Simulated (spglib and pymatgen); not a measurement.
```
CELL_PARAMETERS angstrom
      6.10751     0.00000     0.00000
      0.00000     6.10751     0.00000
      0.00000     0.00000     5.09586
ATOMIC_POSITIONS crystal
  Ta 0.33042 0.15748 0.50000
  Ta 0.66958 0.84252 0.50000
  Ta 0.84252 0.33042 0.50000
  Ta 0.15748 0.66958 0.50000
  Ta 0.33042 0.84252 0.00000
  Ta 0.66958 0.15748 0.00000
  Ta 0.84252 0.66958 0.00000
  Ta 0.15748 0.33042 0.00000
  Fe 0.00000 0.00000 0.75000
  Fe 0.00000 0.00000 0.25000
  P  0.50000 0.50000 0.75000
  P  0.50000 0.50000 0.25000
```

Give the reciprocal lattice vectors (with 2π) and the volume of the Brillouin zone.

rows in 1/Å:
```
1.0288  0.0000  0.0000
0.0000  1.0288  0.0000
0.0000  0.0000  1.2330
```

Zone volume 1.305 Å⁻³.

How many irreducible k-points remain of a Γ-centred 4×4×5 mesh, with time reversal?

18 of 80.

Coordinates from mp-22444 of the Materials Project (computed, not measured). (spglib and pymatgen; tolerance 0.01 Å.)
